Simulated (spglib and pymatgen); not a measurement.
## Tb3Ga8Au3: a form to analyse

Space group Immm (No. 71); a = 4.3021 Å, b = 9.5526 Å, c = 12.7211 Å, α = β = γ = 90.00°

```csv
atom,site,symmetry,x,y,z
Tb,2c,mmm,0.0000,0.0000,0.5000
Tb,4i,mm2,0.0000,0.0000,0.1933
Ga,8l,m..,0.0000,0.2801,0.3587
Ga,8l,m..,0.0000,0.3708,0.1624
Au,2b,mmm,0.5000,0.0000,0.0000
Au,4g,m2m,0.0000,0.2086,0.0000
```

Q: Compute the powder pattern for Cu Kα radiation (λ = 1.54184 Å).

A: Simulated powder pattern, Cu Kα, λ = 1.54184 Å (kinematic, ideal powder, no thermal factors, no anomalous dispersion; the 30 strongest lines at most, above 1 %, up to 2θ = 90°):

```csv
2θ (°),d (Å),I/Imax (%),hkl
11.58,7.639,14,(011)
13.92,6.361,15,(002)
28.80,3.100,21,(121)
35.06,2.559,5.0,(130)
35.16,2.553,100,(123)
35.25,2.546,12,(033)
36.37,2.470,4.9,(114)
36.55,2.459,4.0,(015)
37.67,2.388,9.1,(040)
37.89,2.374,27,(132)
41.22,2.190,6.5,(105)
42.00,2.151,29,(200)
42.64,2.120,19,(006)
43.94,2.060,4.1,(141)
45.49,1.994,10,(134)
45.57,1.991,7.4,(125)
47.62,1.910,5.0,(044)
48.16,1.889,8.6,(051)
52.40,1.746,4.0,(150)
55.96,1.643,6.5,(233)
57.68,1.598,5.3,(240)
58.42,1.580,6.5,(127)
61.40,1.510,13,(206)
65.79,1.420,6.7,(251)
66.38,1.408,6.8,(163)
68.44,1.371,5.4,(147)
72.32,1.307,12,(323)
73.22,1.293,4.6,(129)
76.48,1.246,4.1,(255)
87.94,1.110,6.3,(183)
```

The structure is the DFT-relaxed one (GGA, GGA+U or r2SCAN) of Materials Project entry mp-1104310. By spglib and pymatgen, symprec 0.01 Å.
